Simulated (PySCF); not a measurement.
Gas-phase reaction: NH₃ + C₄H₁₀ (isobutane) → HCN + 3 CH₄

Computed with PySCF and rigid-rotor harmonic-oscillator thermochemistry at 1 bar. The comparison is the NASA 1993 polynomial table, which mixes measured and estimated data. † marks an energy on the PBE0/def2-TZVP geometry and frequencies; other levels use their own. CCSD(T) freezes the core. 6-31G* has spherical d functions here. All species are closed-shell singlets. B3LYP is the form with VWN-RPA correlation. CCSD(T) isn't extrapolated to the basis-set limit.

Levels: a) r2SCAN/def2-TZVP†; b) B3LYP/6-31G*; c) CCSD(T)/def2-SVP†; d) HF/6-31G*; e) LDA/def2-TZVP†.

### Question
Order the levels by the distance of their ΔH°(298 K) from the table for this reaction, closest first.

### Answer
a (+3 kJ), c (-23 kJ), b (-41 kJ), d (-63 kJ), e (+97 kJ)

The table gives 92 kJ. The order holds for this reaction alone, and for the 1993 entries, some of which have been revised since.
